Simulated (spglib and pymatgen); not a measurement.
# BaNaH$_{3}$Pd structure problem

```cif
data_H6Ba2Na2Pd2
_chemical_formula_sum 'Na2 Ba2 H6 Pd2'
_space_group_name_H-M_alt 'P63/mmc'
_space_group_IT_number 194
_space_group_name_Hall '-P 6c 2c'
_cell_length_a 6.08966
_cell_length_b 6.08966
_cell_length_c 6.20974
_cell_angle_alpha 90.000
_cell_angle_beta 90.000
_cell_angle_gamma 120.000
loop_
_atom_site_label
_atom_site_type_symbol
_atom_site_symmetry_multiplicity
_atom_site_Wyckoff_symbol
_atom_site_fract_x
_atom_site_fract_y
_atom_site_fract_z
_atom_site_occupancy
Na1 Na 2 a 0.00000 0.00000 0.00000 1
Ba1 Ba 2 d 0.66667 0.33333 0.25000 1
H1 H 6 h 0.16805 0.33610 0.25000 1
Pd1 Pd 2 c 0.33333 0.66667 0.25000 1
```

Problem. List the strongest reflections for Cu Kα radiation (λ = 1.54184 Å).

Solution. Simulated powder pattern, Cu Kα, λ = 1.54184 Å (kinematic, ideal powder, no thermal factors, no anomalous dispersion; the 30 strongest lines at most, above 1 %, up to 2θ = 90°):

| 2θ (°) | d (Å) | I/Imax (%) | hkl |
|---|---|---|---|
| 16.81 | 5.274 | 49 | (1 0 -1 0) |
| 22.11 | 4.020 | 1.4 | (1 0 -1 1) |
| 28.75 | 3.105 | 25 | (0002) |
| 29.33 | 3.045 | 100 | (1 1 -2 0) |
| 33.49 | 2.676 | 42 | (1 0 -1 2) |
| 34.00 | 2.637 | 9.4 | (2 0 -2 0) |
| 41.54 | 2.174 | 51 | (1 1 -2 2) |
| 45.11 | 2.010 | 19 | (2 0 -2 2) |
| 45.51 | 1.993 | 7.6 | (2 1 -3 0) |
| 52.02 | 1.758 | 19 | (3 0 -3 0) |
| 54.72 | 1.677 | 20 | (2 1 -3 2) |
| 59.55 | 1.552 | 4.4 | (0004) |
| 60.52 | 1.530 | 16 | (3 0 -3 2) |
| 60.85 | 1.522 | 12 | (2 2 -4 0) |
| 62.35 | 1.489 | 3.0 | (1 0 -1 4) |
| 63.61 | 1.463 | 2.8 | (3 1 -4 0) |
| 67.75 | 1.383 | 17 | (1 1 -2 4) |
| 68.66 | 1.367 | 12 | (2 2 -4 2) |
| 70.38 | 1.338 | 2.2 | (2 0 -2 4) |
| 71.27 | 1.323 | 8.6 | (3 1 -4 2) |
| 71.57 | 1.318 | 1.0 | (4 0 -4 0) |
| 78.02 | 1.225 | 3.2 | (2 1 -3 4) |
| 78.88 | 1.214 | 3.3 | (4 0 -4 2) |
| 79.16 | 1.210 | 1.6 | (3 2 -5 0) |
| 82.98 | 1.164 | 9.8 | (3 0 -3 4) |
| 84.12 | 1.151 | 9.5 | (4 1 -5 0) |
| 86.29 | 1.127 | 5.2 | (3 2 -5 2) |

Structure: Materials Project mp-862693, relaxed with DFT. By spglib and pymatgen, symprec 0.01 Å.
